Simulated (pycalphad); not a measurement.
## Effect of Sn content in Al-Sn-Zn

Computed with pycalphad from the COST 507 light-alloy database (1999), at 1 atm. The database dates from 1999; later assessments differ in places, in temperatures and in the compounds included. Phase fractions are per mole of atoms.

Question: One of these alloys has its liquidus at 919 K, its solidus at 496 K, and holds FCC_A1 0.98, LIQUID 0.02 at 580 K. Which?
A. Al-7.842Sn-1.89Zn (wt.%)
B. Al-3.056Sn-1.964Zn (wt.%)
C. Al-2.054Sn-1.979Zn (wt.%)
D. Al-4.043Sn-1.949Zn (wt.%)

Answer: A, Al-7.842Sn-1.89Zn (wt.%). The others: Al-2.054Sn-1.979Zn (wt.%), liquidus 927, solidus 496; Al-3.056Sn-1.964Zn (wt.%), liquidus 926, solidus 496; Al-4.043Sn-1.949Zn (wt.%), liquidus 924, solidus 496

FCC_A1 is fcc.
